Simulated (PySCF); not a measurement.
H4Si2, SMILES [SiH2]=[SiH2], singlet (PBE0/def2-SVP optimised geometry):

```
6

Si    -1.073     0.000     0.000
Si     1.073     0.000     0.000
H     -1.832     1.280     0.000
H     -1.832    -1.157    -0.549
H      1.832    -1.280     0.000
H      1.832     1.157     0.549
```

Method: PySCF with PBE0/def2-TZVP.

What are the frontier orbital energies and the dipole moment?

HOMO-2 -9.92 eV, HOMO-1 -9.28 eV, HOMO -6.07 eV, LUMO -1.97 eV, LUMO+1 -0.14 eV; dipole moment 0.00 D.

On the same geometry PBE/def2-TZVP in PySCF gives HOMO-2 -8.59 eV, HOMO-1 -8.07 eV, HOMO -5.28 eV, LUMO -2.70 eV, LUMO+1 -1.03 eV; dipole moment 0.00 D.

Meta-Löwdin charges at PBE0/def2-TZVP: Si1 0.08, Si2 0.08, H3 -0.04, H4 -0.04, H5 -0.04, H6 -0.04.
